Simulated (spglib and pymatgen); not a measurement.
Simulated powder pattern, Co Kα, λ = 1.79026 Å (kinematic, ideal powder, no thermal factors, no anomalous dispersion; the 14 strongest lines at most, above 1 %, up to 2θ = 90°):

```json
[
 {"2θ (°)": "18.21", "I/Imax (%)": "31"},
 {"2θ (°)": "21.84", "I/Imax (%)": "53"},
 {"2θ (°)": "24.20", "I/Imax (%)": "40"},
 {"2θ (°)": "26.60", "I/Imax (%)": "100"},
 {"2θ (°)": "28.10", "I/Imax (%)": "27"},
 {"2θ (°)": "29.37", "I/Imax (%)": "42"},
 {"2θ (°)": "32.83", "I/Imax (%)": "47"},
 {"2θ (°)": "35.34", "I/Imax (%)": "23"},
 {"2θ (°)": "36.26", "I/Imax (%)": "22"},
 {"2θ (°)": "37.08", "I/Imax (%)": "22"},
 {"2θ (°)": "38.21", "I/Imax (%)": "23"},
 {"2θ (°)": "40.63", "I/Imax (%)": "46"},
 {"2θ (°)": "41.36", "I/Imax (%)": "22"},
 {"2θ (°)": "50.42", "I/Imax (%)": "19"}
]
```

Problem. Pick the candidate that matches the pattern.
(A) MnTlCl3, Pnma (No. 62), a = 8.9967 Å, b = 3.8219 Å, c = 14.6873 Å, α = β = γ = 90.00°
(B) TlGaCl4, Pnma (No. 62), a = 10.7204 Å, b = 7.0628 Å, c = 9.4487 Å, α = β = γ = 90.00°
(C) Tl3FeCl5, I4/mcm (No. 140), a = b = 8.4033 Å, c = 14.4742 Å, α = β = γ = 90.00°
(D) MnTlCl3, Pnma (No. 62), a = 7.0443 Å, b = 10.0423 Å, c = 7.0612 Å, α = β = γ = 90.00°

Solution. B, TlGaCl4, Pnma (No. 62), a = 10.7204 Å, b = 7.0628 Å, c = 9.4487 Å, α = β = γ = 90.00°

Other candidates: MnTlCl3, DFT-relaxed, Materials Project mp-30528; MnTlCl3, DFT-relaxed, Materials Project mp-570300; Tl3FeCl5, DFT-relaxed, Materials Project mp-27334.

The structure is the DFT-relaxed one (GGA, GGA+U or r2SCAN) of Materials Project entry mp-570609. Worked out with spglib and pymatgen to 0.01 Å.
